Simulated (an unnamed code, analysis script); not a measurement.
# Collinear and non-collinear states of LiCuO2, part 2 of 2

Do the moments of LiCuO2 prefer to cant? Several patterns are started on spinors.

unnamed code; PBE with U = 6 eV on Cu d, PAW (JTH files).

So far, largest spin moment in the atom's sphere (μB): step 3 (start: ferro) 0.845.

## Step 4: Start: 90 degrees in a plane

Level of this step: unnamed-code DFT on spinors from a typed pattern of moment directions; PBE+U, PAW JTH (unnamed code).

A symmetric pattern; a run keeps it where it is stationary.

The input, input.yaml:

```yaml
crystal:
  lattice:
    - [1.4842307826, -2.5707631255, -5.09045]
    - [1.4842307826, -2.5707631255, 5.09045]
    - [-5.9369231302, 0.0, 0.0]
  atoms:
    - { symbol: Li, position: [0.2017625, 0.7982375, 0.5] }
    - { symbol: Li, position: [0.7017625, 0.2982375, 0.5] }
    - { symbol: Li, position: [0.2017625, 0.7982375, 0.0] }
    - { symbol: Li, position: [0.7017625, 0.2982375, 0.0] }
    - { symbol: Cu, position: [0.152938165, 0.180395165, 0.333333335], spin: 0.84, spin_axis: [1.0, 0.0, 0.0] }
    - { symbol: Cu, position: [0.652938165, 0.680395165, 0.333333335], spin: 0.84, spin_axis: [0.0, 1.0, 0.0] }
    - { symbol: Cu, position: [0.152938165, 0.180395165, 0.833333335], spin: 0.84, spin_axis: [-1.0, 0.0, 0.0] }
    - { symbol: Cu, position: [0.652938165, 0.680395165, 0.833333335], spin: 0.84, spin_axis: [0.0, -1.0, 0.0] }
    - { symbol: O, position: [0.933451835, 0.733214835, 0.166666665] }
    - { symbol: O, position: [0.433451835, 0.233214835, 0.166666665] }
    - { symbol: O, position: [0.933451835, 0.733214835, 0.666666665] }
    - { symbol: O, position: [0.433451835, 0.233214835, 0.666666665] }
    - { symbol: O, position: [0.3873475, 0.6126525, 0.5] }
    - { symbol: O, position: [0.8873475, 0.1126525, 0.5] }
    - { symbol: O, position: [0.3873475, 0.6126525, 0.0] }
    - { symbol: O, position: [0.8873475, 0.1126525, 0.0] }
kpoints:
  mp_grid: { grid: [3, 3, 3] }
hamiltonian:
  xc: pbe
  pseudopotentials: { kind: paw, source: jth }
  hubbard: { sites: [{ species: Cu, l: d, u_eff: 6.0 }] }
scf:
  occupations: { method: cold, width: 0.02 }
  max_iter: 120
  convergence: { dr2_threshold: 1.0e-08 }
  lower_state_search: "off"
basis:
  ecutwfc: 1380.0
magnetization:
  noncollinear: true
```

Launch:

```
$ dft run input.yaml --threads 2 --pin off --max-ram 4096MiB --backend cpu --events-out ev --progress --plain --runs-dir out
```

Numbers of over 12 decimals in the logs are rounded to 6 here.

Log:

```text
[...]
Crystal: 16 atoms, lattice volume = 155.385 Å³
Basis set: ecut = 1380 eV, 18017 PW (Γ)
Bands: 168, of which v1, the nominal top of the filled ones, is band 136 counted from 1 (135 counted from 0)
Symmetry: 1 space group operations + 1 with time reversal
[...]
k-points: 14 of 27 (time reversal used)
[...]
shell 2: Tr N=9.1994  μ_S=(-0.7301, -0.1828, +0.0000)  μ_L=(-0.0000, +0.0000, -0.0000)  μ=(-0.7301, -0.1828, +0.0000)  ν=0.0192 along (-0.970, -0.242, +0.000)
  shell 3: Tr N=9.1994  μ_S=(-0.1827, -0.7302, -0.0000)  μ_L=(-0.0000, +0.0000, -0.0000)  μ=(-0.1827, -0.7302, -0.0000)  ν=0.0192 along (-0.242, -0.970, -0.000)
Occupation matrices written to <dir>
[key lines of the parts left out:]
SCF converged after 70 iterations
Magnetization: |M| = 0.0000 μB,  M = (-0.0000, -0.0000, -0.0000) μB
Free energy (F): -31845.481115 eV
Fermi energy:    8.159042 eV
```

The job ended after 55 min (2 threads of Arm Neoverse N1, shared host; peak memory 3.9 GiB; 1.8 h of CPU time).

It ends coplanar compensated; the largest site carries 0.841 μB.

Spin moment in the atom's sphere by atom:

```csv
atom,x (μB),y (μB),z (μB),size
Li1,-0.001,-0.008,0.000,0.008
Li2,-0.008,-0.001,0.000,0.008
Li3,0.001,0.008,0.000,0.008
Li4,0.008,0.001,0.000,0.008
Cu5,0.816,0.204,0.000,0.841
Cu6,0.204,0.816,0.000,0.841
Cu7,-0.816,-0.204,0.000,0.841
Cu8,-0.204,-0.816,0.000,0.841
O9,0.152,0.028,0.000,0.154
O10,0.028,0.152,0.000,0.154
O11,-0.152,-0.028,0.000,0.154
O12,-0.028,-0.152,0.000,0.154
O13,0.212,0.045,0.000,0.217
O14,0.044,0.212,0.000,0.217
O15,-0.212,-0.045,0.000,0.217
O16,-0.044,-0.212,0.000,0.217
```

## Step 5: Start: random 2

Random directions favour no pattern, so the moments can find one that was not thought of.

input.yaml, the sections that differ from step 4:

```yaml
crystal:
  lattice:
    - [1.4842307826, -2.5707631255, -5.09045]
    - [1.4842307826, -2.5707631255, 5.09045]
    - [-5.9369231302, 0.0, 0.0]
  atoms:
    - { symbol: Li, position: [0.2017625, 0.7982375, 0.5] }
    - { symbol: Li, position: [0.7017625, 0.2982375, 0.5] }
    - { symbol: Li, position: [0.2017625, 0.7982375, 0.0] }
    - { symbol: Li, position: [0.7017625, 0.2982375, 0.0] }
    - { symbol: Cu, position: [0.152938165, 0.180395165, 0.333333335], spin: 0.84, spin_axis: [-0.571819, 0.506989, -0.644969] }
    - { symbol: Cu, position: [0.652938165, 0.680395165, 0.333333335], spin: 0.84, spin_axis: [-0.899784, -0.282425, 0.332604] }
    - { symbol: Cu, position: [0.152938165, 0.180395165, 0.833333335], spin: 0.84, spin_axis: [-0.644073, 0.57613, 0.503234] }
    - { symbol: Cu, position: [0.652938165, 0.680395165, 0.833333335], spin: 0.84, spin_axis: [0.147415, 0.914748, 0.376171] }
    - { symbol: O, position: [0.933451835, 0.733214835, 0.166666665] }
    - { symbol: O, position: [0.433451835, 0.233214835, 0.166666665] }
    - { symbol: O, position: [0.933451835, 0.733214835, 0.666666665] }
    - { symbol: O, position: [0.433451835, 0.233214835, 0.666666665] }
    - { symbol: O, position: [0.3873475, 0.6126525, 0.5] }
    - { symbol: O, position: [0.8873475, 0.1126525, 0.5] }
    - { symbol: O, position: [0.3873475, 0.6126525, 0.0] }
    - { symbol: O, position: [0.8873475, 0.1126525, 0.0] }
# kpoints, hamiltonian, scf, basis, magnetization: as in step 4
```

Launch:

```
$ dft run input.yaml --threads 4 --pin off --max-ram 8192MiB --backend cpu --events-out ev --progress --plain --runs-dir out
```

Log:

```text
[...]
Crystal: 16 atoms, lattice volume = 155.385 Å³
Basis set: ecut = 1380 eV, 18017 PW (Γ)
Bands: 168, of which v1, the nominal top of the filled ones, is band 136 counted from 1 (135 counted from 0)
Symmetry: 1 space group operations
[...]
k-points: 27
[...]
Starting moments: Σ|m| = 3.36 μB on 4 of 16 sites
[...]
shell 2: Tr N=9.2174  μ_S=(-0.5562, +0.4839, +0.1531)  μ_L=(-0.0000, +0.0000, -0.0000)  μ=(-0.5562, +0.4839, +0.1531)  ν=0.0000 along (-0.739, +0.643, +0.203)
  shell 3: Tr N=9.2173  μ_S=(-0.5562, +0.4839, +0.1532)  μ_L=(-0.0000, -0.0000, +0.0000)  μ=(-0.5562, +0.4839, +0.1532)  ν=0.0000 along (-0.739, +0.643, +0.203)
Occupation matrices written to <dir>
[key lines of the parts left out:]
SCF converged after 35 iterations
Magnetization: |M| = 8.0000 μB,  M = (-5.9096, +5.1409, +1.6272) μB
Free energy (F): -31845.807854 eV
Fermi energy:    8.101588 eV
```

The job ended after 20 min (4 threads; peak memory 7.1 GiB).

It ends ferromagnetic; the largest site carries 0.845 μB.

Spin moment in the atom's sphere by atom:

```csv
atom,x (μB),y (μB),z (μB),size
Li1,-0.008,0.007,0.002,0.011
Li2,-0.008,0.007,0.002,0.011
Li3,-0.008,0.007,0.002,0.011
Li4,-0.008,0.007,0.002,0.011
Cu5,-0.624,0.543,0.172,0.845
Cu6,-0.624,0.543,0.172,0.845
Cu7,-0.624,0.543,0.172,0.845
Cu8,-0.624,0.543,0.172,0.845
O9,-0.324,0.282,0.089,0.439
O10,-0.324,0.282,0.089,0.439
O11,-0.324,0.282,0.089,0.439
O12,-0.324,0.282,0.089,0.439
O13,-0.433,0.376,0.119,0.585
O14,-0.433,0.376,0.119,0.585
O15,-0.432,0.376,0.119,0.585
O16,-0.433,0.376,0.119,0.585
```

## Step 6: Start: collinear ++--

input.yaml, the sections that differ from step 5:

```yaml
crystal:
  lattice:
    - [1.4842307826, -2.5707631255, -5.09045]
    - [1.4842307826, -2.5707631255, 5.09045]
    - [-5.9369231302, 0.0, 0.0]
  atoms:
    - { symbol: Li, position: [0.2017625, 0.7982375, 0.5] }
    - { symbol: Li, position: [0.7017625, 0.2982375, 0.5] }
    - { symbol: Li, position: [0.2017625, 0.7982375, 0.0] }
    - { symbol: Li, position: [0.7017625, 0.2982375, 0.0] }
    - { symbol: Cu, position: [0.152938165, 0.180395165, 0.333333335], spin: 0.84, spin_axis: [0.0, 0.0, 1.0] }
    - { symbol: Cu, position: [0.652938165, 0.680395165, 0.333333335], spin: 0.84, spin_axis: [0.0, 0.0, 1.0] }
    - { symbol: Cu, position: [0.152938165, 0.180395165, 0.833333335], spin: 0.84, spin_axis: [0.0, 0.0, -1.0] }
    - { symbol: Cu, position: [0.652938165, 0.680395165, 0.833333335], spin: 0.84, spin_axis: [0.0, 0.0, -1.0] }
    - { symbol: O, position: [0.933451835, 0.733214835, 0.166666665] }
    - { symbol: O, position: [0.433451835, 0.233214835, 0.166666665] }
    - { symbol: O, position: [0.933451835, 0.733214835, 0.666666665] }
    - { symbol: O, position: [0.433451835, 0.233214835, 0.666666665] }
    - { symbol: O, position: [0.3873475, 0.6126525, 0.5] }
    - { symbol: O, position: [0.8873475, 0.1126525, 0.5] }
    - { symbol: O, position: [0.3873475, 0.6126525, 0.0] }
    - { symbol: O, position: [0.8873475, 0.1126525, 0.0] }
# kpoints, hamiltonian, scf, basis, magnetization: as in step 5
```

Launch:

```
$ dft run input.yaml --threads 2 --pin off --max-ram 4096MiB --backend cpu --events-out ev --progress --plain --runs-dir out
```

Log:

```text
[...]
Crystal: 16 atoms, lattice volume = 155.385 Å³
Basis set: ecut = 1380 eV, 18017 PW (Γ)
Bands: 168, of which v1, the nominal top of the filled ones, is band 136 counted from 1 (135 counted from 0)
Symmetry: 4 space group operations + 4 with time reversal
[...]
k-points: 10 of 27 (time reversal used)
[...]
Internal energy: -31845.479820 eV  (E = F + TS)
E sigma→0 (E₀):  -31845.479820 eV
Fermi energy:    8.166511 eV
[...]
--- Hubbard shell moments (per corrected site; Tr N, ν in electrons; μ in μ_B) ---
[...]
shell 2: Tr N=9.1989  μ_S=(+0.0000, -0.0000, -0.7540)  μ_L=(+0.0000, +0.0000, +0.0000)  μ=(+0.0000, +0.0000, -0.7540)  ν=0.0000 along (-0.000, -0.000, -1.000)
[...]
Occupation matrices written to <dir>
[key lines of the parts left out:]
SCF converged after 23 iterations
Magnetization: |M| = 0.0000 μB,  M = (+0.0000, +0.0000, +0.0000) μB
Free energy (F): -31845.479820 eV
```

Run time: 10 min. Hardware: 2 threads; peak memory 3.7 GiB.

It ends antiferromagnetic; the largest site carries 0.843 μB.

Spin moment in the atom's sphere by atom:

```csv
atom,x (μB),y (μB),z (μB),size
Li1,0.000,0.000,-0.008,0.008
Li2,0.000,0.000,-0.008,0.008
Li3,0.000,0.000,0.008,0.008
Li4,0.000,0.000,0.008,0.008
Cu5,0.000,0.000,0.843,0.843
Cu6,0.000,0.000,0.843,0.843
Cu7,0.000,0.000,-0.843,0.843
Cu8,0.000,0.000,-0.843,0.843
O9,0.000,0.000,0.141,0.141
O10,0.000,0.000,0.141,0.141
O11,0.000,0.000,-0.141,0.141
O12,0.000,0.000,-0.141,0.141
O13,0.000,0.000,0.202,0.202
O14,0.000,0.000,0.202,0.202
O15,0.000,0.000,-0.202,0.202
O16,0.000,0.000,-0.202,0.202
```

## Step 7: Start: tetrahedral

input.yaml, the sections that differ from step 6:

```yaml
crystal:
  lattice:
    - [1.4842307826, -2.5707631255, -5.09045]
    - [1.4842307826, -2.5707631255, 5.09045]
    - [-5.9369231302, 0.0, 0.0]
  atoms:
    - { symbol: Li, position: [0.2017625, 0.7982375, 0.5] }
    - { symbol: Li, position: [0.7017625, 0.2982375, 0.5] }
    - { symbol: Li, position: [0.2017625, 0.7982375, 0.0] }
    - { symbol: Li, position: [0.7017625, 0.2982375, 0.0] }
    - { symbol: Cu, position: [0.152938165, 0.180395165, 0.333333335], spin: 0.84, spin_axis: [0.57735, 0.57735, 0.57735] }
    - { symbol: Cu, position: [0.652938165, 0.680395165, 0.333333335], spin: 0.84, spin_axis: [0.57735, -0.57735, -0.57735] }
    - { symbol: Cu, position: [0.152938165, 0.180395165, 0.833333335], spin: 0.84, spin_axis: [-0.57735, 0.57735, -0.57735] }
    - { symbol: Cu, position: [0.652938165, 0.680395165, 0.833333335], spin: 0.84, spin_axis: [-0.57735, -0.57735, 0.57735] }
    - { symbol: O, position: [0.933451835, 0.733214835, 0.166666665] }
    - { symbol: O, position: [0.433451835, 0.233214835, 0.166666665] }
    - { symbol: O, position: [0.933451835, 0.733214835, 0.666666665] }
    - { symbol: O, position: [0.433451835, 0.233214835, 0.666666665] }
    - { symbol: O, position: [0.3873475, 0.6126525, 0.5] }
    - { symbol: O, position: [0.8873475, 0.1126525, 0.5] }
    - { symbol: O, position: [0.3873475, 0.6126525, 0.0] }
    - { symbol: O, position: [0.8873475, 0.1126525, 0.0] }
# kpoints, hamiltonian, scf, basis, magnetization: as in step 6
```

Launch:

```
$ dft run input.yaml --threads 4 --pin off --max-ram 8192MiB --backend cpu --events-out ev --progress --plain --runs-dir out
```

Log:

```text
[...]
SCF iter  26: F=—  HF=-31845.480897 eV  |F-HF|=—  |Δ(HF+E_count)|=   6.79e-5  S|Δr|=    0.00e0  Δρ=3.33e-4  dr2=3.12e-6  dr2_m=9.81e-5  ethr=2.31e-8  |M|=4.57e-1 ∫|m|=6.54e0 μB  |m|>n=0.0e0 m-floor=0.0e0 τ_xc=1.4e-1 mc-row=0.0e0  β_m=1.00  ⟨swp⟩=2.0  Hψ=6084  notcnv=0  defer=648
SCF iter  27: F=—  HF=-31845.480877 eV  |F-HF|=—  |Δ(HF+E_count)|=   1.99e-5  S|Δr|=    0.00e0  Δρ=3.17e-4  dr2=1.86e-6  dr2_m=8.59e-5  ethr=2.30e-9  |M|=4.23e-1 ∫|m|=6.53e0 μB  |m|>n=0.0e0 m-floor=0.0e0 τ_xc=1.4e-1 mc-row=0.0e0  β_m=1.00  ⟨swp⟩=3.0  Hψ=8460  notcnv=0  defer=648
```

Wall time 16 min (4 threads); peak memory 7 GiB.

The run was cut off at the time left to it in the session, and no result is taken from it.

## Step 8: Start: collinear +-+-

input.yaml, the sections that differ from step 7:

```yaml
crystal:
  lattice:
    - [1.4842307826, -2.5707631255, -5.09045]
    - [1.4842307826, -2.5707631255, 5.09045]
    - [-5.9369231302, 0.0, 0.0]
  atoms:
    - { symbol: Li, position: [0.2017625, 0.7982375, 0.5] }
    - { symbol: Li, position: [0.7017625, 0.2982375, 0.5] }
    - { symbol: Li, position: [0.2017625, 0.7982375, 0.0] }
    - { symbol: Li, position: [0.7017625, 0.2982375, 0.0] }
    - { symbol: Cu, position: [0.152938165, 0.180395165, 0.333333335], spin: 0.84, spin_axis: [0.0, 0.0, 1.0] }
    - { symbol: Cu, position: [0.652938165, 0.680395165, 0.333333335], spin: 0.84, spin_axis: [0.0, 0.0, -1.0] }
    - { symbol: Cu, position: [0.152938165, 0.180395165, 0.833333335], spin: 0.84, spin_axis: [0.0, 0.0, 1.0] }
    - { symbol: Cu, position: [0.652938165, 0.680395165, 0.833333335], spin: 0.84, spin_axis: [0.0, 0.0, -1.0] }
    - { symbol: O, position: [0.933451835, 0.733214835, 0.166666665] }
    - { symbol: O, position: [0.433451835, 0.233214835, 0.166666665] }
    - { symbol: O, position: [0.933451835, 0.733214835, 0.666666665] }
    - { symbol: O, position: [0.433451835, 0.233214835, 0.666666665] }
    - { symbol: O, position: [0.3873475, 0.6126525, 0.5] }
    - { symbol: O, position: [0.8873475, 0.1126525, 0.5] }
    - { symbol: O, position: [0.3873475, 0.6126525, 0.0] }
    - { symbol: O, position: [0.8873475, 0.1126525, 0.0] }
# kpoints, hamiltonian, scf, basis, magnetization: as in step 7
```

Log:

```text
[...]
Crystal: 16 atoms, lattice volume = 155.385 Å³
Basis set: ecut = 1380 eV, 18017 PW (Γ)
Bands: 168, of which v1, the nominal top of the filled ones, is band 136 counted from 1 (135 counted from 0)
Symmetry: 2 space group operations + 2 with time reversal
[...]
k-points: 14 of 27 (time reversal used)
[...]
--- Hubbard shell moments (per corrected site; Tr N, ν in electrons; μ in μ_B) ---
  shell 0: Tr N=9.1985  μ_S=(+0.0000, -0.0000, +0.7550)  μ_L=(+0.0000, +0.0000, +0.0000)  μ=(+0.0000, +0.0000, +0.7550)  ν=0.0000 along (+0.000, +0.000, +1.000)
  shell 1: Tr N=9.1985  μ_S=(+0.0000, -0.0000, -0.7550)  μ_L=(-0.0000, -0.0000, -0.0000)  μ=(-0.0000, -0.0000, -0.7550)  ν=0.0000 along (-0.000, -0.000, -1.000)
[...]
Occupation matrices written to <dir>
[key lines of the parts left out:]
SCF converged after 20 iterations
Magnetization: |M| = 0.0000 μB,  M = (+0.0000, +0.0000, -0.0000) μB
Free energy (F): -31845.470502 eV
Fermi energy:    8.160447 eV
```

Wall time 6.3 min (4 threads); peak memory 7.7 GiB; 25 min of CPU time.

It ends antiferromagnetic; the largest site carries 0.844 μB.

## Step 9: Side runs that gave no result

| changed | outcome |
| --- | --- |
| none (memory cap of the command) | refused or stopped by the program |

## Step 10: Ranking

The last two columns average e·e over the pairs of the two nearest shells of magnetic atoms: 1 is parallel, −1 opposed.

The states reached:

```csv
start,final state,energy (meV/magnetic atom),net moment (μB/cell),mean moment (μB),least moment (μB),typed angles to the first (deg),final angles to the first (deg),triple product of the first three,"mean cosine, nearest magnetic neighbours",second shell
ferro,ferromagnetic,0,8,0.8449,0.8449,0 0 0,0 0 0,0,1,1
90 degrees in a plane,coplanar compensated,81.68,0,0.8412,0.8412,90 180 90,62 180 118,0,-0.33,-0.13
random 2,ferromagnetic,0,8,0.8449,0.8449,81 70 82,0 0 0,0,1,1
collinear ++--,antiferromagnetic,82.01,0,0.8427,0.8427,0 180 180,0 180 180,0,-0.33,0
collinear +-+-,antiferromagnetic,84.34,0,0.844,0.844,180 0 180,180 0 180,0,-0.33,-0.5
```

## Step 11: What came out

| Property | Result |
| --- | --- |
| lowest state found | ferromagnetic |
| mean cosine between nearest magnetic neighbours there | 1.0 |
| net moment of the lowest state | 8 μB a cell |
| mean moment in the lowest state | 0.845 μB |

In words: The lowest state found is ferromagnetic, reached from the start «ferro», 81.7 meV a magnetic atom under the next one (coplanar compensated). 2 of the 5 converged starts end within 0.1 meV of the lowest. 2 starts left the typed angles, so their energies belong to the state reached. No result came from «random 1» (not run) and «tetrahedral». Without spin–orbit coupling only the angles between moments count. Under a U each start can settle in its own orbital filling, which enters the ranking. Only the listed patterns were tried. The 6 spinor runs took 2.1 h of wall time, added up.

[Logs and program files are shortened in this print: banners, set-up blocks, solver, clock and traceback lines can be left out without a mark of their own.]

[Logs are printed without paths, hosts, clocks, repeated set-up lines and the standing remarks that a program may print on its own settings, such as how far it seeks lower states.]

[Hosts, paths, dates, database ids (printed as entryN), source tags and the programs' standing remarks are cut or masked in the printed files.]
